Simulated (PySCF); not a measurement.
Gas-phase reaction: 4 Al + 2 C3H7 (i-propyl) → 4 AlCH3 + C2H2 (acetylene)

Method: PySCF energies plus ideal-gas RRHO corrections (1 bar). † marks an energy on the PBE0/def2-TZVP geometry and frequencies; other levels use their own. MP2 freezes the core. Open shells (unrestricted): Al (multiplicity 2), C3H7 (i-propyl) (multiplicity 2); the rest are closed-shell singlets. Spin-orbit splitting is ignored; it lowers the true energy and changes the entropy of Al. AlCH3: computed as isolated molecules; such fragments, hydroxides, amides, oligomers or adducts are transient or little studied in the gas. MP2 isn't extrapolated to the basis-set limit.

| level | ΔH°(298 K), kJ |
|---|---|
| M06-2X/def2-TZVP† | -585 |
| MP2/def2-SVP† | ? |
| PBE/def2-SVP | ? |
| PBE/def2-TZVP† | -501 |
| PBE0/def2-SVP† | -435 |
| ωB97M-V/def2-TZVP† | ? |

Question: What belongs in the gaps?

Answer: 
- MP2/def2-SVP†, ΔH°(298 K), kJ: -495
- PBE/def2-SVP, ΔH°(298 K), kJ: -470
- ωB97M-V/def2-TZVP†, ΔH°(298 K), kJ: -575
